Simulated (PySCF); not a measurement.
Isomers of C2H3NO. All species are isolated molecules in the gas phase. One relaxed conformer stands for each flexible species; it need not be the lowest. Strings in code marks are SMILES.

Level of theory: PBE-D3(BJ)/def2-TZVP // B3LYP-D3(BJ)/def2-TZVP in PySCF. 

```tsv
species	HOMO–LUMO gap (eV)	HOMO (eV)
`N(/[H])=C1/OC1`	(withheld)	-6.66
`[H]/N=C/C=O` (N–C–C–O torsion 180°)	2.68	-6.22
`C(O)#CN`	4.66	-4.84
`N=C=CO`	(withheld)	-4.91
`COC#N`	(withheld)	-7.10
`NC=C=O`	3.31	-5.55
`N(=C)C=O` (C–N–C–O torsion 67°)	3.47	-6.17
```

Q: What belongs in the gaps?

A: 
- `N(/[H])=C1/OC1`, HOMO–LUMO gap (eV): 5.99
- `N=C=CO`, HOMO–LUMO gap (eV): 2.94
- `COC#N`, HOMO–LUMO gap (eV): 6.49
